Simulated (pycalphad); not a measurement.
CALPHAD calculation (pycalphad, COST 507 light-alloy database (1999)), 1 atm. The database dates from 1999; later assessments differ in places, in temperatures and in the compounds included. Amounts are mole fractions of atoms.

Task: Give the equilibrium state of Al-2.83Sn-7.02Zn (at.%) at 507 °C.

Result: 
```
T = 780.00 K, P = 101325 Pa, N = 1 mol of atoms
G = -31444 J/mol, H = 15003 J/mol, S = 59.55 J/(mol K)  (SER reference)
chemical potentials (J/mol): Al -29413, Sn -55094, Zn -48000
phase             fraction      x(Al)      x(Sn)      x(Zn)
FCC_A1              0.9194     0.9441   0.000864     0.0550
LIQUID              0.0806     0.4156     0.3412     0.2432
```

Task: Give the equilibrium state of Al-2.83Sn-7.02Zn (at.%) at 187 °C.

Result: fcc, fraction 0.950, with <0.01 Sn, 5.1 Zn at.%; bct (Sn), fraction 0.029, with 98.8 Sn, 0.58 Zn at.%; hcp (Zn), fraction 0.022, with 0.04 Sn, 99.42 Zn at.%.

FCC_A1 is fcc.
